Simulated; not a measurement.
The molecule NiH+, multiplicity 3 (lowest of 2S+1 = 1, 3, 5 at CCSD(T)/def2-TZVPP on PBE0 minima; our sources give no spin for the ground state, which may be another). No spin–orbit coupling. Ni is treated without relativity. The T1 diagnostic near the minimum is 0.060, so single-reference values are doubtful.

The constants come from a fifth-degree fit in 1/R (seven points, main isotopes). In def2 and cc sets the state is the lowest found near the PBE0 minimum, followed along R.

Programs: an electronic-structure code. Each number belongs to the level named beside it.

Energies at B97M-V/def2-TZVPP:

```csv
R (Å),E (hartree)
1.375449,-1508.24609644
1.412423,-1508.24829880
1.446440,-1508.24945890
1.484893,-1508.24991884
1.523347,-1508.24961257
1.567716,-1508.24846736
1.619480,-1508.24626259
```

### Question
With a reduced mass of 0.9906 u, find the minimum, the force constant and the constants.

### Answer
A fifth-degree polynomial in 1/R puts the minimum at r_e = 1.4877 Å with force constant 223 N/m. Then ω_e = (1/2πc)√(k/μ) = 1953 cm⁻¹ and B_e = h/(8π²cμr_e²) = 7.689 cm⁻¹; the cubic and quartic terms give α_e = 0.23 and ω_e x_e = 35 cm⁻¹.
